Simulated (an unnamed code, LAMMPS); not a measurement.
# Which site? K in place of Na in glassy 63SiO2-14B2O3-11Na2O-11CaO (mol %) (111 atoms), part 3 of 3

Aim: make K in place of Na at several sites of glassy 63SiO2-14B2O3-11Na2O-11CaO (mol %) (111 atoms), relax each, and compare their energies.

unnamed code; Kohn-Sham DFT, LDA, PAW (set soft_2), plane waves.

The cell: 22 Si, 10 B, 8 Na, 4 Ca and 67 O. The quench rate of 1000 K/ps is many orders above laboratory rates. The starting topology of bonds comes from the classical model. Only the Γ point is sampled, in a cell whose shortest periodic width is 11 Å.

So far. Step 8 (K on a site of Na, site Na35): The relaxation converged after 11 steps, 0.606 eV below its start, with a largest force component of 0.040 eV/Å.

### Step 9. K on a site of Na, site Na37

The site has 4 bonded neighbours (O4) at 2.30 Å on average. 

The input, input.yaml:

```yaml
crystal:
  lattice:
    - [11.33623, 0.0, 0.0]
    - [0.0, 11.33623, 0.0]
    - [0.0, 0.0, 11.33623]
  atoms:
    [... atom lines 1 to 33 left out ...]
    - { symbol: Na, position: [0.02727, 0.22683, 0.01299] }
    - { symbol: Na, position: [0.44467, 0.3353, 0.66421] }
    - { symbol: Na, position: [0.54002, 0.54625, 0.27158] }
    - { symbol: K, position: [0.6867, 0.25287, 0.15102], spin: 0.6 }
    - { symbol: Na, position: [0.85746, 0.91671, 0.63658] }
    - { symbol: Na, position: [0.83473, 0.55433, 0.53387] }
    - { symbol: Na, position: [0.04199, 0.55971, 0.33748] }
    [... atom lines 41 to 111 left out ...]
magnetization:
  spin_polarized: true
kpoints:
  mp_grid: { grid: [1, 1, 1] }
hamiltonian:
  xc: lda
scf:
  occupations: { method: fermi_dirac, width: 0.025 }
  lower_state_search: "off"
output:
  forces: true
  eigenvalues: true
relax:
  f_tol: 0.05
  max_steps: 90
```

Started as:

```bash
$ dft run input.yaml --threads 4 --pin off --max-ram 8192MiB --backend cpu --events-out ev --progress --plain --runs-dir out
```

Numbers of over 12 decimals in the logs are rounded to 6 here.

Output:

```text
[...]
Crystal: 111 atoms, lattice volume = 1456.820 Å³
Basis set: ecut = 420 eV, 28425 PW (Γ)
Bands: 429, of which v1, the nominal top of the filled ones, is band 316 counted from 1 (315 counted from 0)
Symmetry: 1 space group operations
[...]
k-points: 1
[...]
Starting moments: Σ|m| = 3 μB on 5 of 111 sites
[...]
SCF iter   1: F=—  HF=-71132.070483 eV  |F-HF|=—  |Δ(HF+E_count)|=         —  Δρ=5.36e-2 (↑4.93e-2 ↓5.36e-2)  dr2=2.33e2  dr2_m=1.16e0  M=0.000 μB ∫|m|=0.480 μB  β_m=0.30  ethr=3.10e-3  ⟨swp⟩=9.0  Hψ=4429  notcnv=0  defer=176
[...]
SCF iter   3: F=—  HF=-71073.168741 eV  |F-HF|=—  |Δ(HF+E_count)|=    1.73e1  Δρ=1.59e-2 (↑1.59e-2 ↓1.59e-2)  dr2=1.61e1  dr2_m=3.25e-1  M=0.000 μB ∫|m|=0.306 μB  β_m=0.30  ethr=3.10e-3  ⟨swp⟩=3.0  Hψ=1620  notcnv=0  defer=216
[...]
SCF iter   7: F=—  HF=-71066.738255 eV  |F-HF|=—  |Δ(HF+E_count)|=   1.18e-2  Δρ=1.65e-3 (↑1.65e-3 ↓1.64e-3)  dr2=2.29e-2  dr2_m=2.99e-2  M=0.000 μB ∫|m|=0.113 μB  β_m=0.30  ethr=1.71e-5  ⟨swp⟩=2.5  Hψ=1442  notcnv=0  defer=218
[...]
SCF iter   9: F=—  HF=-71066.754457 eV  |F-HF|=—  |Δ(HF+E_count)|=   1.30e-2  Δρ=2.95e-4 (↑2.95e-4 ↓2.27e-4)  dr2=2.85e-3  dr2_m=2.89e-4  M=0.000 μB ∫|m|=0.015 μB  β_m=0.62  ethr=2.00e-6  ⟨swp⟩=2.0  Hψ=1274  notcnv=0  defer=218
[...]
SCF iter  12: F=-71066.755320 eV  HF=-71066.755328 eV  |F-HF|=7.88e-6  |Δ(HF+E_count)|=   9.94e-5  Δρ=2.47e-5 (↑2.47e-5 ↓2.11e-5)  dr2=2.71e-5  dr2_m=5.69e-7  M=0.000 μB ∫|m|=0.001 μB  β_m=0.71  ethr=9.89e-9  ⟨swp⟩=18.5  Hψ=5759  notcnv=0
SCF iter  13: F=-71066.755333 eV  HF=-71066.755332 eV  |F-HF|=1.87e-6  |Δ(HF+E_count)|=   3.83e-6  Δρ=7.42e-6 (↑5.81e-6 ↓7.42e-6)  dr2=2.17e-6  dr2_m=2.90e-7  M=0.000 μB ∫|m|=0.001 μB  ethr=4.29e-9  ⟨swp⟩=3.0  Hψ=2750  notcnv=0
[...]
SCF 1 converged in 13 iterations: F = -71066.755333 eV  dr2 = 2.17e-6
[...]
relax step   1: F+E_penalty+E_count = -71066.75533338 eV  Δ(F+E_penalty+E_count) = +0.000e0 eV  max|allowed force component| = 1.745e0 eV/Å  Δτ_max = 0.0000 Å  (13 SCF iters, dr2 threshold 6.25e-5 eV, accepted)
[... from here on, the SCF cycles and remarks between the steps are left out ...]
relax step   2: F+E_penalty+E_count = -71067.16976310 eV  Δ(F+E_penalty+E_count) = -4.144e-1 eV  max|allowed force component| = 6.688e-1 eV/Å  Δτ_max = 0.1495 Å  (5 SCF iters, dr2 threshold 1.00e-4 eV, accepted)
relax step   3: F+E_penalty+E_count = -71067.26527861 eV  Δ(F+E_penalty+E_count) = -9.552e-2 eV  max|allowed force component| = 2.240e-1 eV/Å  Δτ_max = 0.1205 Å  (6 SCF iters, dr2 threshold 2.80e-5 eV, accepted)
relax step   4: F+E_penalty+E_count = -71067.22670007 eV  Δ(F+E_penalty+E_count) = +3.858e-2 eV  max|allowed force component| = 4.259e-1 eV/Å  Δτ_max = 0.2000 Å  (8 SCF iters, dr2 threshold 5.63e-6 eV, rejected (line search))
relax step   5: F+E_penalty+E_count = -71067.29631951 eV  Δ(F+E_penalty+E_count) = -3.104e-2 eV  max|allowed force component| = 1.098e-1 eV/Å  Δτ_max = 0.0975 Å  (9 SCF iters, accepted)
relax step   6: F+E_penalty+E_count = -71067.29987638 eV  Δ(F+E_penalty+E_count) = -3.557e-3 eV  max|allowed force component| = 1.629e-1 eV/Å  Δτ_max = 0.0301 Å  (8 SCF iters, accepted)
relax step   7: F+E_penalty+E_count = -71067.29333627 eV  Δ(F+E_penalty+E_count) = +6.540e-3 eV  max|allowed force component| = 3.934e-1 eV/Å  Δτ_max = 0.0854 Å  (7 SCF iters, dr2 threshold 6.38e-6 eV, rejected (line search))
relax step   8: F+E_penalty+E_count = -71067.30987548 eV  Δ(F+E_penalty+E_count) = -9.999e-3 eV  max|allowed force component| = 2.360e-2 eV/Å  Δτ_max = 0.0418 Å  (9 SCF iters, accepted)
SCF converged after 9 iterations
Magnetization: 0.0000 μB (316.0000 up, 316.0000 down)
Absolute magnetization: 0.0000 μB (∫|ρ↑−ρ↓|, with the PAW one-centre terms)
[...]
Per-site moments (μB) at R_I (Å): [(2.302545167885745e-10, 0.642854), (1.7668171427551362e-9, 0.655340), (-5.08662566079348e-9, 0.660121), (5.012772364083869e-9, 0.656070), (4.109120300970464e-9, 0.655249), [...]
Free energy (F): -71067.309875 eV
[...]
Internal energy: -71067.309875 eV  (E = F + TS)
E sigma→0 (E₀):  -71067.309875 eV
Fermi energy:    5.176637 eV
[...]
Σ components = -71067.309875   (vs F -71067.309875, Δ=0.00e0)
--- Forces (eV/Å), atoms counted from 1 ---
  atom   1  Si     0.00185508    -0.00203522     0.00457639
  atom   2  Si    -0.00263164     0.00110112     0.01288892
  atom   3  Si    -0.00309990    -0.00033717     0.00826897
  atom   4  Si     0.00212668    -0.00551541     0.00655909
[...]
atom 111  O      0.00870420    -0.00992461     0.00163278
  max |Σ_I F_I| component: 1.41e-4 eV/Å
--- Band table (eV) ---
[...]
--- Relaxed structure (8 steps of the walk, 6 accepted, 0 SCFs on fresh bases) ---
  F+E_penalty+E_count = -71067.30987548 eV   max|allowed force component| = 2.360e-2 eV/Å
  atoms:
    - { symbol: Si, position: [0.281302, 0.400633, 0.906448] }
    - { symbol: Si, position: [0.669418, 0.110784, 0.545384] }
    - { symbol: Si, position: [0.158392, 0.818051, 0.302518] }
    - { symbol: Si, position: [0.098392, 0.645719, 0.634612] }
[...]
- { symbol: O, position: [0.403186, 0.613426, 0.111317] }
```

It took 5.9 min on 4 threads of Arm Neoverse V2, shared host; peak memory 3.1 GiB; 23 min of CPU time.

The relaxation converged after 8 steps, 0.555 eV below its start, with a largest force component of 0.024 eV/Å.

A closer look about the K atom, after relaxation: 10 atoms, nearest first, numbered in the order of the input, with positions taken from that point.

```tsv
atom	x	y	z	distance (Å)	bonds
K37	0.00	0.00	0.00	0.00	4
O87	-0.68	2.28	-0.44	2.42	3
O48	-1.56	-1.91	-0.24	2.47	3
O63	1.58	-1.87	0.59	2.52	3
O64	-0.18	-1.58	-2.16	2.68	4
B30	-0.91	-2.55	-1.45	3.07	4
B32	1.60	-1.94	1.98	3.20	3
O57	0.40	-2.03	2.62	3.34	2
Na33	-1.72	-0.23	-3.01	3.48	4
Si19	-0.41	2.97	-1.81	3.50	4
```

The column of bonds counts only the pairs O-Si within 2.12 Å, O-B within 1.83 Å, O-Na within 2.73 Å, O-Ca within 2.83 Å, O-K within 3.15 Å; other neighbours, such as metal atoms beside each other in a compound, aren't counted, and periodic images can show an atom twice.

The largest move is 0.38 Å, by K37.

### Step 10. The sites compared

All these cells hold the same atoms, so their energies can be compared with no chemical potential.

```tsv
site	neighbours	mean distance (Å)	atoms within 6 Å	energy over the best site (eV)	before relaxation (eV)	gain on relaxing (eV)
Na35	O4	2.39	66	0.00	0.22	0.61
Na34	O3	2.29	68	0.02	0.28	0.65
Na36	O4	2.37	66	0.06	0.20	0.52
Na39	O5	2.51	62	0.10	0.00	0.29
Na37	O4	2.30	60	0.40	0.57	0.55
```

Neighbours are those of the relaxed host within 2.77 Å (O-Na); other pairs aren't counted.

### Step 11. Findings

The cheapest site is Na35 (4 neighbours, O4); the dearest, Na37 (4 neighbours, O4), costs 0.40 eV more. Na34 lies within 0.02 eV of the cheapest, a tie at this tolerance. By coordination the energies over the best site are 0.02 eV with 3 neighbours, 0.00 to 0.40 eV with 4 neighbours and 0.10 eV with 5 neighbours. Relaxation changes the order: the best site before relaxing was Na39.

**Limits.** Defects are neutral and interact with their images. The reference ran with fixed occupations, but 5 of the 5 defect cells with fermi-dirac smearing of 0.025 eV, spin polarised. In a disordered cell the relaxation can also rearrange atoms far from the site. In the spin-polarised runs the search for a state of lower energy was switched off. Only 5 of the 8 Na sites were tried; unless symmetry makes the others alike to these, a cheaper one may exist. The stress is far from hydrostatic: its diagonal is -3.2, -0.1, -2.1 GPa, compression counted positive. The pressure of -1.8 GPa shows the cell to be stretched for this functional.

The DFT runs together took 37 min of wall time.

[Logs are printed without paths, hosts, clocks, repeated set-up lines and the standing remarks that a program may print on its own settings, such as how far it seeks lower states.]

[Hosts, paths, dates, database ids (printed as entryN), source tags and the programs' standing remarks are cut or masked in the printed files.]
